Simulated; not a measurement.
Convergence study of the k-point mesh for TiO₂ (Cmm2, 6 atoms in the cell)

```yaml
crystal:
  lattice:
    - [4.57623, 0.00000, 0.00000]
    - [0.00000, 4.57623, 0.00000]
    - [0.00000, 0.00000, 2.95112]
  atoms:
    - { symbol: Ti, position: [0.00000, 0.00000, 0.01694] }
    - { symbol: Ti, position: [0.50000, 0.50000, 0.50000] }
    - { symbol: O, position: [0.30500, 0.30500, 0.00000] }
    - { symbol: O, position: [0.80500, 0.19500, 0.50000] }
    - { symbol: O, position: [0.19500, 0.80500, 0.50000] }
    - { symbol: O, position: [0.69500, 0.69500, 0.00000] }
```

Level of theory: PBE (plane waves, PAW).

Base settings: basis.ecutwfc = 30.9 Ry; kpoints.mp_grid.grid = 6 6 8; hamiltonian.xc = pbe; hamiltonian.pseudopotentials = {kind: paw} (the program's default PAW files); scf.occupations.method = fermi_dirac; scf.occupations.width = 0.0037 Ry.

The second cell is the first with its lattice scaled by 0.98.

Only quantities that move along the ladder and can be compared are tabulated.

The count of work is k-points × plane waves × bands × iterations; it is no time. Core times come from one kind of shared machine, to one figure; runs under 30 s give none.

The starting cell has typed, rounded lattice constants, without a prior relaxation at this level. Its lattice was rescaled by up to half a per cent. One atom was moved a little off its site on purpose. In the base run, with a pressure of about 8 GPa the cell is away from its equilibrium volume at this level. The program's pressure includes its estimate of the finite-basis (Pulay) stress.

```tsv
kpoints.mp_grid.grid	free energy less the last step's (meV/atom)	energy of the compressed cell less the first (meV/atom)	pressure (GPa)	largest difference of a force vector from the last step's (eV/Å)	count of work / last	core time / last (rough)
1 1 2	177.22	70.35	10.05	0.948	0.0027	–
2 2 2	82.48	67.79	9.33	0.343	0.0063	–
2 2 3	14.31	62.87	8.07	0.107	0.0063	–
3 3 4	2.20	62.02	7.90	0.015	0.013	–
3 3 5	0.68	61.98	7.87	0.009	0.013	–
4 4 5	0.35	61.87	7.86	0.003	0.022	–
4 4 6	0.11	61.96	7.86	0.002	0.030	–
5 5 7	0.05	61.80	7.85	0.001	0.038	–
5 5 8	0.04	61.83	7.85	0.000	0.047	–
6 6 8	0.02	61.82	7.85	0.000	0.068	–
6 6 9	0.02	61.85	7.85	0.000	0.068	–
6 6 10	-0.01	61.86	7.85	0.000	0.082	–
7 7 11	0.01	61.83	7.85	0.000	0.10	–
8 8 12	0.01	61.83	7.85	0.000	0.15	0.2
9 9 13	0.00	61.84	7.85	0.000	0.18	–
9 9 14	0.01	61.83	7.85	0.000	0.21	0.3
10 10 16	0.01	61.84	7.85	0.000	0.29	0.3
12 12 18	0.00	61.85	7.85	0.000	0.45	0.8
13 13 20	0.00	61.84	7.85	0.000	0.57	0.5
14 14 22	0.00	61.84	7.85	0.000	0.72	0.5
16 16 24	0.00	61.84	7.85	0.000	1.0	1
```

Coarsest kpoints.mp_grid.grid that holds the energy of the compressed cell less the first within 0.2 meV/atom of the last step, with all finer ones: 3 3 4, at 0.013 of the last step's count of work; the step before is off by 1.0 meV/atom.

Coarsest kpoints.mp_grid.grid that holds the forces within 0.02 eV/Å of the last step, with all finer ones: 3 3 4, at 0.013 of the last step's count of work; the step before is off by 0.11 eV/Å.

Coarsest kpoints.mp_grid.grid that holds the pressure within 0.05 GPa of the last step, with all finer ones: 3 3 4, at 0.013 of the last step's count of work; the step before is off by 0.22 GPa.

The energy difference between the two cells stays within 1 meV/atom of the last step's from 3 3 4 on, the total only from 3 3 5 on: much of the error is common to both cells and cancels.

Keys are those of the program.
